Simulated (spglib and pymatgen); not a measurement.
This cell was written in a non-standard basis with a shifted origin.

```yaml
crystal:
  lattice:
    - [0.00000, 0.00000, 8.30493]
    - [8.30493, 0.00000, -8.30493]
    - [4.15247, 4.15247, -4.15247]
  atoms:
    - { symbol: As, position: [0.95130, 0.00650, 0.96322] }
    - { symbol: As, position: [0.45118, 0.97315, 0.34094] }
    - { symbol: As, position: [0.14016, 0.66213, 0.34094] }
    - { symbol: As, position: [0.10681, 0.81764, 0.65220] }
    - { symbol: As, position: [0.64004, 0.31752, 0.34118] }
    - { symbol: As, position: [0.48453, 0.50638, 0.65220] }
    - { symbol: As, position: [0.95130, 0.31752, 0.34118] }
    - { symbol: As, position: [0.79555, 0.50638, 0.65220] }
    - { symbol: As, position: [0.79579, 0.81764, 0.65220] }
    - { symbol: As, position: [0.45118, 0.66189, 0.96346] }
    - { symbol: As, position: [0.14016, 0.35087, 0.96346] }
    - { symbol: As, position: [0.64004, 0.00650, 0.96322] }
    - { symbol: Fe, position: [0.29567, 0.66201, 0.15220] }
    - { symbol: Fe, position: [0.29567, 0.16201, 0.15220] }
    - { symbol: Fe, position: [0.79567, 0.66201, 0.15220] }
    - { symbol: Fe, position: [0.79567, 0.16201, 0.15220] }
    - { symbol: La, position: [0.29567, 0.16201, 0.65220] }
```

Q: Find the space group, the conventional cell and the occupied Wyckoff positions.

A: Cubic, point group m-3, Pearson symbol cI34; the primitive cell holds 17 atoms. Sites, in one of the equivalent choices of origin:

Space group Im-3 (No. 204); a = b = c = 8.3049 Å, α = β = γ = 90.00°

```tsv
atom	site	symmetry	x	y	z
La	2a	m-3.	0.0000	0.0000	0.0000
Fe	8c	.-3.	0.2500	0.2500	0.2500
As	24g	m..	0.0000	0.1555	0.3444
```

Structure: Materials Project mp-22470, relaxed with DFT. By spglib and pymatgen, symprec 0.01 Å.
